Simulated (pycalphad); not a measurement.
## Freezing of Sn-Al alloys with rising Al

Source of the numbers: pycalphad with the COST 507 light-alloy database (1999); pressure 1 atm. These are 1990s assessments: newer ones move some temperatures and phases. Amounts are mole fractions of atoms.

Scheil-Gulliver runs (no diffusion in the solid, steps of 4 K) beside full equilibrium.

```json
[
 {"alloy": "Sn-8.92Al (at.%)", "liquidus (K)": "643", "Scheil, half solid (K)": "at the invariant end", "Scheil, 80 % solid (K)": "at the invariant end", "Scheil, invariant end (K)": "502", "liquid left at that end": "0.93", "equilibrium solidus (K)": "502"},
 {"alloy": "Sn-17.85Al (at.%)", "liquidus (K)": "723", "Scheil, half solid (K)": "at the invariant end", "Scheil, 80 % solid (K)": "at the invariant end", "Scheil, invariant end (K)": "502", "liquid left at that end": "0.84", "equilibrium solidus (K)": "502"},
 {"alloy": "Sn-26.77Al (at.%)", "liquidus (K)": "___", "Scheil, half solid (K)": "at the invariant end", "Scheil, 80 % solid (K)": "at the invariant end", "Scheil, invariant end (K)": "502", "liquid left at that end": "___", "equilibrium solidus (K)": "502"},
 {"alloy": "Sn-35.7Al (at.%)", "liquidus (K)": "809", "Scheil, half solid (K)": "at the invariant end", "Scheil, 80 % solid (K)": "at the invariant end", "Scheil, invariant end (K)": "502", "liquid left at that end": "0.66", "equilibrium solidus (K)": "502"}
]
```

### Question
Complete the blanks.

### Answer

- Sn-26.77Al (at.%), liquidus (K): 774
- Sn-26.77Al (at.%), liquid left at that end: 0.75
